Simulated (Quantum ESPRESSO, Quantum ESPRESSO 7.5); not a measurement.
**4H-SiC(11-20), H on both faces: a series in the number of layers**

Aim: how the results for 4H-SiC(11-20), H on both faces change with the number of layers.

Method: plane-wave DFT, PBE, GBRV ultrasoft pseudopotentials, in Quantum ESPRESSO 7.5.

**1. Starting point**

Symmetry: P6_3mc, No. 186, hexagonal system. The conventional cell has a = 3.095 Å, b = 3.095 Å, c = 10.120 Å, α = 90.00°, β = 90.00°, γ = 120.00°. Si has 4 C at 1.90 Å nearest. Nearest to Si lie 4 C at 1.90 Å. Nearest to C lie 4 Si at 1.90 Å. C has 4 Si at 1.90 Å nearest. Farther neighbours are not listed.

Structure file:

```cif
data_structure
_symmetry_space_group_name_H-M 'P 1'
_symmetry_Int_Tables_number 1
_cell_length_a 5.3607
_cell_length_b 10.1200
_cell_length_c 3.0950
_cell_angle_alpha 90.000
_cell_angle_beta 90.000
_cell_angle_gamma 90.000
_cell_volume 167.90
loop_
_atom_site_label
_atom_site_type_symbol
_atom_site_fract_x
_atom_site_fract_y
_atom_site_fract_z
_atom_site_occupancy
Si1 Si 0.00000 0.00000 0.00000 1
Si2 Si 0.33333 0.25000 0.00000 1
Si3 Si 0.66667 0.50000 0.00000 1
Si4 Si 0.33333 0.75000 0.00000 1
C5 C 0.00000 0.18750 0.00000 1
C6 C 0.33333 0.43750 0.00000 1
C7 C 0.66667 0.68750 0.00000 1
C8 C 0.33333 0.93750 0.00000 1
Si9 Si 0.50000 0.00000 0.50000 1
Si10 Si 0.83333 0.25000 0.50000 1
Si11 Si 0.16667 0.50000 0.50000 1
Si12 Si 0.83333 0.75000 0.50000 1
C13 C 0.50000 0.18750 0.50000 1
C14 C 0.83333 0.43750 0.50000 1
C15 C 0.16667 0.68750 0.50000 1
C16 C 0.83333 0.93750 0.50000 1
```

Set-up: All atoms relax in a periodic cell with 16 Å of vacuum in the starting cell; runs with a sawtooth field of 0 and 0.1 V/Å and a dipole correction follow on the relaxed atoms, and bands along a path. Fermi-Dirac smearing of 0.002 Ry. The slabs take the lattice constants of the bulk relaxed by the same program.

**2. Variable-cell relaxation of the reference**

The bulk crystal is relaxed in cell and atoms; the members are built on its lattice constants.

File ref.vc.in:

```
&control
  prefix = 'ref.vc'
  outdir = './out'
  pseudo_dir = './pseudo'
  nstep = 40
  forc_conv_thr = 0.0003
  calculation = 'vc-relax'
/
&system
  ibrav = 0
  nat = 16
  ntyp = 2
  ecutwfc = 50
  ecutrho = 250
  occupations = 'smearing'
  smearing = 'fd'
  degauss = 0.002
/
&electrons
  conv_thr = 1e-09
  mixing_beta = 0.4
  electron_maxstep = 120
/
&ions
/
&cell
  press_conv_thr = 0.3
/
ATOMIC_SPECIES
  Si  28.0850  si_pbe_v1.uspp.F.UPF
  C   12.0110  c_pbe_v1.2.uspp.F.UPF
CELL_PARAMETERS angstrom
  5.36069724942567 0.00000000000000 0.00000000000000
  0.00000000000000 10.12000000000000 0.00000000000000
  0.00000000000000 0.00000000000000 3.09500000000000
ATOMIC_POSITIONS crystal
  Si  0.000000000000 0.000000000000 0.000000000000
  Si  0.333333333300 0.250000000000 0.000000000000
  Si  0.666666666700 0.500000000000 0.000000000000
  Si  0.333333333300 0.750000000000 0.000000000000
  C   0.000000000000 0.187500000000 0.000000000000
  C   0.333333333300 0.437500000000 0.000000000000
  C   0.666666666700 0.687500000000 0.000000000000
  C   0.333333333300 0.937500000000 0.000000000000
  Si  0.500000000000 0.000000000000 0.500000000000
  Si  0.833333333300 0.250000000000 0.500000000000
  Si  0.166666666700 0.500000000000 0.500000000000
  Si  0.833333333300 0.750000000000 0.500000000000
  C   0.500000000000 0.187500000000 0.500000000000
  C   0.833333333300 0.437500000000 0.500000000000
  C   0.166666666700 0.687500000000 0.500000000000
  C   0.833333333300 0.937500000000 0.500000000000
K_POINTS automatic
  4 3 7 0 0 0
```

Started as:

```
$ OMP_NUM_THREADS=1 mpirun -n 4 pw.x -nk 4 -in ref.vc.in > ref.vc.out
```

The program printed:

```text
Program PWSCF v.7.5 starts
[citation notice left out]

     Parallel version (MPI & OpenMP), running on       4 processor cores
     Number of MPI processes:                 4
     Threads/MPI process:                     1

     MPI processes distributed on     1 nodes
[...]
Current dimensions of program PWSCF are:
     Max number of different atomic species (ntypx) = 10
     Max number of k-points (npk) =  40000
     Max angular momentum in pseudopotentials (lmaxx) =  4
     Found identity + ( -0.5000  0.0000 -0.5000) symmetry
     This is a supercell, fractional translations are disabled
     Message from routine setup:
     using ibrav=0 with symmetry is DISCOURAGED, use correct ibrav instead

     K-points division:     npool     =       4
     Subspace diagonalization in iterative solution of the eigenvalue problem:
     a serial algorithm will be used

     G-vector sticks info
     --------------------
     sticks:   dense  smooth     PW     G-vecs:    dense   smooth      PW
     Sum        3863    3071    903                75587    54065    8497

     Using Slab Decomposition

     bravais-lattice index     =            0
     lattice parameter (alat)  =      10.1302  a.u.
     unit-cell volume          =    1133.0760 (a.u.)^3
     number of atoms/cell      =           16
     number of atomic types    =            2
     number of electrons       =        64.00
     number of Kohn-Sham states=           38
     kinetic-energy cutoff     =      50.0000  Ry
     charge density cutoff     =     250.0000  Ry
     scf convergence threshold =      1.0E-09
     mixing beta               =       0.4000
     number of iterations used =            8  plain     mixing
     energy convergence thresh.=      1.0E-04
     force convergence thresh. =      3.0E-04
     press convergence thresh. =      3.0E-01
     Exchange-correlation= SLA  PW   PBE  PBE
                           (   1   4   3   4   0   0   0)
     nstep                     =           40

     celldm(1)=  10.130250  celldm(2)=   0.000000  celldm(3)=   0.000000
     celldm(4)=   0.000000  celldm(5)=   0.000000  celldm(6)=   0.000000

     crystal axes: (cart. coord. in units of alat)
               a(1) = (   1.000000   0.000000   0.000000 )
               a(2) = (   0.000000   1.887814   0.000000 )
               a(3) = (   0.000000   0.000000   0.577350 )

     reciprocal axes: (cart. coord. in units 2 pi/alat)
               b(1) = (  1.000000  0.000000  0.000000 )
               b(2) = (  0.000000  0.529713  0.000000 )
               b(3) = (  0.000000  0.000000  1.732051 )

     PseudoPot. # 1 for Si read from file:
     ./pseudo/si_pbe_v1.uspp.F.UPF
     Pseudo is Ultrasoft + core correction, Zval =  4.0
     Generated by new atomic code, or converted to UPF format
     Using radial grid of  899 points,  6 beta functions with:
                l(1) =   0
                l(2) =   0
                l(3) =   1
                l(4) =   1
                l(5) =   2
                l(6) =   2
     Q(r) pseudized with  8 coefficients,  rinner =    0.900   0.900   0.900
                                                       0.900   0.900

     PseudoPot. # 2 for C  read from file:
     ./pseudo/c_pbe_v1.2.uspp.F.UPF
     Pseudo is Ultrasoft + core correction, Zval =  4.0
     Generated by new atomic code, or converted to UPF format
     Using radial grid of  721 points,  4 beta functions with:
                l(1) =   0
                l(2) =   0
                l(3) =   1
                l(4) =   1
     Q(r) pseudized with  8 coefficients,  rinner =    1.100   1.100   1.100

     atomic species   valence    mass     pseudopotential
     Si                4.00    28.08500     Si( 1.00)
     C                 4.00    12.01100     C ( 1.00)

      2 Sym. Ops. (no inversion) found

   Cartesian axes

     site n.     atom                  positions (alat units)
         1        Si     tau(   1) = (   0.0000000   0.0000000   0.0000000  )
         2        Si     tau(   2) = (   0.3333333   0.4719535   0.0000000  )
         3        Si     tau(   3) = (   0.6666667   0.9439071   0.0000000  )
         4        Si     tau(   4) = (   0.3333333   1.4158606   0.0000000  )
         5        C      tau(   5) = (   0.0000000   0.3539651   0.0000000  )
         6        C      tau(   6) = (   0.3333333   0.8259187   0.0000000  )
         7        C      tau(   7) = (   0.6666667   1.2978722   0.0000000  )
         8        C      tau(   8) = (   0.3333333   1.7698257   0.0000000  )
         9        Si     tau(   9) = (   0.5000000   0.0000000   0.2886751  )
        10        Si     tau(  10) = (   0.8333333   0.4719535   0.2886751  )
        11        Si     tau(  11) = (   0.1666667   0.9439071   0.2886751  )
        12        Si     tau(  12) = (   0.8333333   1.4158606   0.2886751  )
        13        C      tau(  13) = (   0.5000000   0.3539651   0.2886751  )
        14        C      tau(  14) = (   0.8333333   0.8259187   0.2886751  )
        15        C      tau(  15) = (   0.1666667   1.2978722   0.2886751  )
        16        C      tau(  16) = (   0.8333333   1.7698257   0.2886751  )

     number of k points=    28  Fermi-Dirac smearing, width (Ry)=  0.0020
                       cart. coord. in units 2pi/alat
        k(    1) = (   0.0000000   0.0000000   0.0000000), wk =   0.0238095
        k(    2) = (   0.0000000   0.0000000   0.2474358), wk =   0.0476190
        k(    3) = (   0.0000000   0.0000000   0.4948717), wk =   0.0476190
        k(    4) = (   0.0000000   0.0000000   0.7423075), wk =   0.0476190
        k(    5) = (   0.0000000   0.1765711   0.0000000), wk =   0.0476190
        k(    6) = (   0.0000000   0.1765711   0.2474358), wk =   0.0952381
        k(    7) = (   0.0000000   0.1765711   0.4948717), wk =   0.0952381
        k(    8) = (   0.0000000   0.1765711   0.7423075), wk =   0.0952381
        k(    9) = (   0.2500000   0.0000000   0.0000000), wk =   0.0476190
        k(   10) = (   0.2500000   0.0000000   0.2474358), wk =   0.0952381
[...]
k(   28) = (  -0.2500000   0.1765711  -0.7423075), wk =   0.0952381

     Dense  grid:    75587 G-vectors     FFT dimensions: (  54, 100,  30)

     Smooth grid:    54065 G-vectors     FFT dimensions: (  45,  90,  27)

     Estimated max dynamical RAM per process >     163.21 MB

     Estimated total dynamical RAM >     597.46 MB

     Initial potential from superposition of free atoms

     starting charge      63.9943, renormalised to      64.0000
     Starting wfcs are   64 randomized atomic wfcs

[...]
new trust radius        =       0.0006173963 bohr
     new conv_thr            =            1.0E-11 Ry

     new unit-cell volume =   1132.60874 a.u.^3 (   167.83530 Ang^3 )
     density =      3.17363 g/cm^3

CELL_PARAMETERS (angstrom)
   5.357509693   0.000000001   0.000000000
   0.000000002  10.126563240   0.000000000
   0.000000000   0.000000000   3.093558005

ATOMIC_POSITIONS (crystal)
Si              -0.0000066297       -0.0000962975        0.0000000000
Si               0.3333371132        0.2498477894        0.0000000000
Si               0.6666732947        0.4999037089        0.0000000000
Si               0.3333295522        0.7498478064        0.0000000000
C               -0.0000144570        0.1879438209        0.0000000000
C                0.3333268850        0.4373046601        0.0000000000
C                0.6666811245        0.6879438446        0.0000000000
C                0.3333397781        0.9373046674        0.0000000000
Si               0.4999933705       -0.0000962975        0.5000000000
Si               0.8333371149        0.2498477900        0.5000000000
Si               0.1666732957        0.4999037079        0.5000000000
Si               0.8333295545        0.7498478073        0.5000000000
C                0.4999855435        0.1879438222        0.5000000000
C                0.8333268879        0.4373046612        0.5000000000
C                0.1666811246        0.6879438413        0.5000000000
C                0.8333397806        0.9373046675        0.5000000000

[...]
NEW-OLD atomic charge density approx. for the potential
     New effective cutoffs (rho, wfc):  249.92   50.05

     total cpu time spent up to now is      268.5 secs

     per-process dynamical memory:   122.1 Mb

[...]
!    total energy              =    -168.94086545 Ry
[...]
Total force =     0.000075     Total SCF correction =     0.000002
[...]
Self-consistent Calculation

     iteration #  1     ecut=    50.00 Ry     beta= 0.40
     Davidson diagonalization with overlap
     c_bands:  1 eigenvalues not converged
     c_bands:  2 eigenvalues not converged
     c_bands:  3 eigenvalues not converged
     c_bands:  1 eigenvalues not converged
     c_bands:  1 eigenvalues not converged
     c_bands:  3 eigenvalues not converged
     c_bands:  1 eigenvalues not converged
     ethr =  1.00E-06,  avg # of iterations = 19.9

     total cpu time spent up to now is      364.9 secs

     total energy              =    -168.38960806 Ry
     estimated scf accuracy    <       3.44224109 Ry

[...]
iteration # 16     ecut=    50.00 Ry     beta= 0.40
[...]
End of self-consistent calculation

          k = 0.0000 0.0000 0.0000 (  6761 PWs)   bands (ev):

    -6.0107  -4.8470  -4.8109  -2.6392  -2.4937  -2.1069  -1.8612  -1.1310
     0.8218   0.8839   1.1735   2.3696   2.7751   4.5031   5.0022   5.0416
     5.3038   6.1268   6.9814   7.0090   7.1498   7.7865   8.1687   8.1703
     8.2323   8.6282   8.6297   8.7687   8.7701   9.3015   9.3513   9.3526
    11.5858  11.7029  13.5395  14.0186  14.3274  14.5917

          k = 0.0000 0.0000 0.2476 (  6795 PWs)   bands (ev):

    -5.7485  -4.5938  -4.5564  -2.4140  -2.2734  -1.9163  -1.6961  -1.0746
     1.0595   1.1128   1.4002   2.5743   2.8134   4.5561   4.9325   5.0275
     5.0601   5.1044   5.7344   6.2538   6.9224   7.1109   7.4085   7.4785
     7.5438   7.7041   7.9907   8.0218   8.2733   8.7159   9.1188   9.1404
    12.3252  13.0451  14.2098  14.9533  15.0703  15.0841

          k = 0.0000 0.0000 0.4951 (  6771 PWs)   bands (ev):

    -4.9776  -3.8567  -3.8143  -1.7956  -1.6644  -1.4863  -1.3597  -1.2283
     1.6472   1.7109   1.9529   2.3562   3.0579   3.3732   3.4771   4.4704
     4.6427   4.8995   4.9016   5.3094   5.3583   6.0961   6.2876   6.3752
     6.5632   6.7541   6.9881   7.0178   7.6701   7.7194   8.2212   8.6768
    13.2263  13.3578  14.3187  14.5110  14.5221  14.6429

          k = 0.0000 0.0000 0.7427 (  6770 PWs)   bands (ev):

    -3.7622  -2.7369  -2.6817  -2.3121  -1.6269  -1.5619  -1.0006  -0.9522
     1.7436   2.1395   2.2643   2.3209   2.8291   3.1102   3.1695   3.6106
     3.7888   3.8157   4.2807   4.9585   5.0129   5.1575   5.4157   5.6202
     6.3542   6.6896   6.7446   6.7490   6.9029   7.1229   7.5918   7.7877
    13.0501  13.2679  13.5449  14.1341  14.1906  14.3050

          k =-0.0000 0.1765 0.0000 (  6801 PWs)   bands (ev):

    -5.8764  -5.4777  -3.9695  -3.0258  -2.5559  -2.3307  -1.6113  -1.2917
     1.1200   1.3913   1.5716   2.0041   2.3407   3.1539   5.1199   5.6870
     6.2305   6.5314   6.7777   6.9327   7.2794   7.5444   8.0291   8.2334
     8.2350   8.4159   8.4174   8.5727   9.0108   9.0121   9.2546   9.2560
    11.8863  11.9282  13.3189  13.9449  14.4223  14.6797

          k =-0.0000 0.1765 0.2476 (  6766 PWs)   bands (ev):

    -5.6151  -5.2190  -3.7239  -2.7936  -2.3346  -2.1226  -1.4774  -1.2058
     1.3474   1.5916   1.7864   2.2056   2.4357   3.3158   4.7844   5.0961
     5.5247   5.6418   6.4668   6.5421   6.7552   7.0078   7.2409   7.2500
     7.5502   7.7114   7.7369   8.2747   8.3244   8.5919   8.9117   8.9980
    12.6574  12.9119  14.3386  14.6433  14.9934  15.0742

[...]
the Fermi energy is    10.0622 ev

!    total energy              =    -168.94086431 Ry
     estimated scf accuracy    <          5.6E-13 Ry
     smearing contrib. (-TS)   =      -0.00000000 Ry
     internal energy E=F+TS    =    -168.94086431 Ry

     The total energy is F=E-TS. E is the sum of the following terms:
     one-electron contribution =      43.54065288 Ry
     hartree contribution      =      18.88348615 Ry
     xc contribution           =     -64.80461891 Ry
     ewald contribution        =    -166.56038444 Ry

     convergence has been achieved in  16 iterations

     Forces acting on atoms (cartesian axes, Ry/au):

     atom    1 type  1   force =    -0.00000730   -0.00002112    0.00000000
     atom    2 type  1   force =    -0.00001450    0.00000370    0.00000000
     atom    3 type  1   force =     0.00000730   -0.00002114    0.00000000
     atom    4 type  1   force =     0.00001451    0.00000367    0.00000000
     atom    5 type  2   force =    -0.00002182    0.00000285    0.00000000
     atom    6 type  2   force =    -0.00000142    0.00001466    0.00000000
     atom    7 type  2   force =     0.00002182    0.00000274    0.00000000
     atom    8 type  2   force =     0.00000143    0.00001464    0.00000000
     atom    9 type  1   force =    -0.00000730   -0.00002112    0.00000000
     atom   10 type  1   force =    -0.00001451    0.00000370    0.00000000
     atom   11 type  1   force =     0.00000730   -0.00002114    0.00000000
     atom   12 type  1   force =     0.00001450    0.00000366    0.00000000
     atom   13 type  2   force =    -0.00002182    0.00000283    0.00000000
     atom   14 type  2   force =    -0.00000143    0.00001465    0.00000000
     atom   15 type  2   force =     0.00002182    0.00000276    0.00000000
     atom   16 type  2   force =     0.00000142    0.00001464    0.00000000

     Total force =     0.000075     Total SCF correction =     0.000000

     Computing stress (Cartesian axis) and pressure

          total   stress  (Ry/bohr**3)                   (kbar)     P=        0.00
   0.00000009   0.00000000   0.00000000            0.01        0.00        0.00
   0.00000000  -0.00000028   0.00000000            0.00       -0.04        0.00
   0.00000000   0.00000000   0.00000020            0.00        0.00        0.03

[...]
=------------------------------------------------------------------------------=
   JOB DONE.
=------------------------------------------------------------------------------=
```

The job ended after 8.2 min (4 MPI ranks of Arm Neoverse N1, shared host; peak memory 0.81 GiB).

Little changed from the start: no atom moved by 0.005 Å and no cell edge by 0.1 %.

 The last row is no step: it is a fresh SCF in the final cell with a new plane-wave basis, +0 meV from the row before.

This step gave:

- free energy: -2298.5576 eV
- Fermi energy: 10.06 eV

(Part 1 of 11 ends here.)

[Logs are printed without paths, hosts, clocks, repeated set-up lines and the standing remarks that a program may print on its own settings, such as how far it seeks lower states.]

[Hosts, paths, dates, database ids (printed as entryN), source tags and the programs' standing remarks are cut or masked in the printed files.]

[Maps of the electrostatic potential energy from the unnamed code leave out the sawtooth potential of an applied field or a dipole correction, so their vacuum need not be flat; planar profiles and work functions include it.]
